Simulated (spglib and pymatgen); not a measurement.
**YSnGe: a form to analyse**

Here is the system:

```cif
data_Ge2Sn2Y2
_chemical_formula_sum 'Y2 Sn2 Ge2'
_space_group_name_H-M_alt 'P 1'
_space_group_IT_number 1
_cell_length_a 8.66864
_cell_length_b 8.66864
_cell_length_c 4.03202
_cell_angle_alpha 90.000
_cell_angle_beta 90.000
_cell_angle_gamma 151.760
loop_
_space_group_symop_operation_xyz
  'x, y, z'
loop_
_atom_site_label
_atom_site_type_symbol
_atom_site_fract_x
_atom_site_fract_y
_atom_site_fract_z
_atom_site_occupancy
Y1 Y 0.40425 0.59575 0.25000 1
Y2 Y 0.59575 0.40425 0.75000 1
Sn1 Sn 0.75864 0.24136 0.25000 1
Sn2 Sn 0.24136 0.75864 0.75000 1
Ge1 Ge 0.04959 0.95041 0.25000 1
Ge2 Ge 0.95041 0.04959 0.75000 1
```

**Question.** What is the symmetry of this crystal? Give space group, standard cell and sites.

**Answer.** Orthorhombic, point group mmm, Pearson symbol oS12; the primitive cell holds 6 atoms. Sites, in one of the equivalent choices of origin:

Space group Cmcm (No. 63); a = 4.2295 Å, b = 16.8135 Å, c = 4.0320 Å, α = β = γ = 90.00°

```tsv
atom	site	symmetry	x	y	z
Y	4c	m2m	0.0000	0.4042	0.2500
Sn	4c	m2m	0.0000	0.2414	0.7500
Ge	4c	m2m	0.0000	0.0496	0.2500
```

The structure is the DFT-relaxed one (GGA, GGA+U or r2SCAN) of Materials Project entry mp-1206177. Worked out with spglib and pymatgen to 0.01 Å.
